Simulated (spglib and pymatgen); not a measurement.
**Dy(TiGa₂)₂: a form to analyse**

The cell below is in an arbitrary setting: basis, origin, orientation and order of atoms are not standard.

```xyz
7
Lattice="3.3604 -3.3604 2.7121 0.0000 6.7207 0.0000 0.0000 0.0000 5.4242" Properties=species:S:1:pos:R:3 pbc="T T T"
Dy     1.1084     3.8336     3.3327
Ga     3.1448     1.7972     3.3327
Ga     2.4323    -1.5632     6.0448
Ga     3.1448    -0.8507     3.3327
Ga     2.4323     2.5097     6.0448
Ti     1.1084     0.4733     1.9767
Ti     1.1084     0.4733     4.6888
```

Q: Find the space group, the conventional cell and the occupied Wyckoff positions.

A: Tetragonal, point group 4/mmm, Pearson symbol tI14; the primitive cell holds 7 atoms. Sites, in one of the equivalent choices of origin:

Space group I4/mmm (No. 139); a = 6.7207 Å, b = 6.7207 Å, c = 5.4242 Å, α = 90.00°, β = 90.00°, γ = 90.00°

```
atom  site  symmetry       x       y       z
----  ----  --------  ------  ------  ------
Dy      2a     4/mmm  0.0000  0.0000  0.0000
Ti      4d      -4m2  0.0000  0.5000  0.2500
Ga      8h      m.2m  0.3030  0.3030  0.0000
```

The structure is the DFT-relaxed one (GGA, GGA+U or r2SCAN) of Materials Project entry mp-1025364. (spglib and pymatgen; tolerance 0.01 Å.)
